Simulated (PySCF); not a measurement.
Bond stretch in NaH, singlet.

Methods: RKS-LDA (SVWN5) = PySCF with restricted LDA (SVWN5)/cc-pVDZ; UKS-LDA (SVWN5) = PySCF with unrestricted LDA (SVWN5)/cc-pVDZ; RCCSD(T) = CCSD(T) on RHF/cc-pVDZ, 1 core orbital frozen (PySCF).

Energies are in mEh, each relative to the lowest point of its own curve near equilibrium.

```csv
R / Å,RKS-LDA (SVWN5),UKS-LDA (SVWN5),RCCSD(T)
1.40,34.0,34.0,40.1
1.51,17.4,17.4,21.5
1.62,7.5,7.5,10.0
1.68,4.2,4.2,6.0
1.78,1.0,1.0,1.8
1.85,0.1,0.1,0.4
1.89,0.0,0.0,0.0
1.96,0.5,0.5,0.0
2.02,1.4,1.4,0.6
2.10,3.2,3.2,2.0
2.21,6.5,6.5,4.9
2.32,10.4,10.4,8.5
2.54,19.4,19.4,16.8
2.82,31.2,31.2,27.8
3.13,43.5,43.1,38.8
3.43,54.1,51.9,47.3
3.79,64.7,59.5,54.3
4.19,74.1,65.1,58.5
4.64,82.2,69.3,60.6
5.16,89.0,72.2,61.4
5.74,94.0,74.1,61.7
6.62,98.5,75.5,61.9
7.64,100.9,76.1,—
```

At the longest distance, 7.64 Å, RKS-LDA (SVWN5) lies highest above its minimum (100.9 mEh) and UKS-LDA (SVWN5) lowest (76.1 mEh).

A dash means that the run gave no value there, or that the column was ended at a point which the program doubted or which failed a test of continuity chosen for this set; such a test can also cut sound points.

At the longest distance RKS-LDA (SVWN5) leaves fractional charges on the fragments, a sign of delocalisation error or of the restricted form. The restricted form behind RKS-LDA (SVWN5) keeps the bonding electrons paired and can't separate into open-shell fragments. The unrestricted determinant behind UKS-LDA (SVWN5) is spin-contaminated at 3.13 to 7.64 Å (<S²> up to 0.9, against 0.00 for a pure singlet). The T1 diagnostic of CCSD on the restricted reference of RCCSD(T) exceeds 0.045 at 3.13 to 7.64 Å.
